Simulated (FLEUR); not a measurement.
A self-consistent single point of Re (P6_3/mmc, 2 atoms in the cell) with FLEUR.

Method: PBE, all-electron FLAPW (FLEUR), scalar-relativistic valence with spin-orbit coupling in second variation in FLEUR.

```
CELL_PARAMETERS angstrom
      1.39118    -2.40959     0.00000
      1.39118     2.40959     0.00000
      0.00000     0.00000     4.49613
ATOMIC_POSITIONS crystal
  Re 0.33333 0.66667 0.25000
  Re 0.66667 0.33333 0.75000
```

Reference input (self-consistent single point, DFT, PBE, all-electron FLAPW (FLEUR), scalar-relativistic valence): Kmax = 4.1 1/bohr; GmaxXC = 16.4 1/bohr; xcFunctional = pbe; jspins = 1; l_soc = F; mode = gauss; fermiSmearingEnergy = 0.00367493 Htr; mesh (inpgen div1-3) = 14 14 7; inpgen gamma flag = true; Gmax = 16.4 1/bohr; numbands = 0; maxIterBroyd = 99. This run's input differs from it in these lines:

```diff
@@ -15,2 +15,3 @@
 &kpt div1=14 div2=14 div3=7 gamma=t /
+&soc 0.0 0.0 /
 &end /
@@ -28,5 +29,5 @@
       <magnetism jspins="1"/>
-      <soc l_soc="F" theta="0.0" phi="0.0" spav="F"/>
+      <soc l_soc="T" theta="0.0" phi="0.0" spav="F"/>
       <expertModes spex="0" secvar="F"/>
-      <geometryOptimization l_f="T" forcealpha="1.0" forcemix="BFGS" epsdisp="0.00001" epsforce="0.00001"/>
+      <geometryOptimization l_f="F" forcealpha="1.0" forcemix="BFGS" epsdisp="0.00001" epsforce="0.00001"/>
       <ldaU l_linMix="F" mixParam="0.05" spinf="1.0"/>
```

Log, with long lists cut:

```
 Iteration:     1   Distance:      13.67090632 me/bohr^3
 Iteration:     2   Distance:      12.40298938 me/bohr^3
 Iteration:     3   Distance:       5.74783011 me/bohr^3
 Iteration:     4   Distance:       1.84653462 me/bohr^3
 Iteration:     5   Distance:       1.48069554 me/bohr^3
   [... 5 lines left out ...]
 Iteration:    11   Distance:       0.00024988 me/bohr^3
 Iteration:    12   Distance:       0.00019350 me/bohr^3
 Iteration:    13   Distance:       0.00004116 me/bohr^3
 Iteration:    14   Distance:       0.00000757 me/bohr^3
 Run finished successfully
 Stop message:
   all done

[file out, last iteration]
             iter=     14
[...]
          total density-effective poten   -5.8266323989E+04
          total charge density-energy d   -6.6651059936E+02
 Updated energy parameters for spin:           1
[...]
 fermi energy and band-weighting factors:
   [... 9 lines left out ...]

[...]
FERMIE:
          first approx. to ef    (T=0)  :   0.658519 htr   (energy of the highest occ. eigenvalue)
          number of occ. states  (T=0)  :       4088
          first approx. to seigv (T=0)  : -23.943891 htr
          sum of weights of occ. states :  30.000000
          sum of semicore charge        :   0.000000 e
          fermi energy=   0.65949 har   work function= -17.94563 ev
          number of valence electrons=  60.00000
   [... lines left out ...]
     k-point=   17
     k-point=   18
     k-point=   19
     k-point=   20
     k-point=   21
     k-point=   22
     k-point=   23
     k-point=   24
     k-point=   25
     k-point=   26
     k-point=   27
     k-point=   28
     k-point=   29
     k-point=   30
     k-point=   31
     k-point=   32
     k-point=   33
     k-point=   34
     k-point=   35
     k-point=   36
     k-point=   37
     k-point=   38
     k-point=   39
```

The run converged in 14 iterations. 

The starting cell has typed, rounded lattice constants, without a prior relaxation at this level. Its lattice was rescaled by a random factor within 2.5 % of one. Values depend on the basis (sphere radii, cutoffs, local orbitals), which need not be converged.

Cost on one core of a shared machine: roughly 3 min.
